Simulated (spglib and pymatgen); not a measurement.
Space group I4/mmm (No. 139); a = b = 8.427 Å, c = 3.775 Å, α = β = γ = 90.00°

```csv
atom,site,symmetry,x,y,z
V,8i,m2m.,0.0000,0.2953,0.0000
O,8j,m2m.,0.1512,0.5000,0.0000
O,8h,m.2m,0.1573,0.1573,0.0000
```

**Question.** What layers does a cut along (100) meet, and what is the surface unit cell?

**Answer.** Surface mesh 3.775 Å × 8.427 Å, angle 90.0°, area 31.81 Å². The stacking repeats (up to a lateral shift) every 4.213 Å. Layers (atoms within 0.1 Å grouped), per mesh:

```csv
layer,height (Å),atoms,gap to next (Å)
1,0.00,O2 V2,1.31
2,1.31,O3,0.42
3,1.73,V,0.76
4,2.49,V,0.42
5,2.90,O3,1.31
```

The structure is the DFT-relaxed one (GGA, GGA+U or r2SCAN) of Materials Project entry mp-20593. By spglib and pymatgen, symprec 0.01 Å.
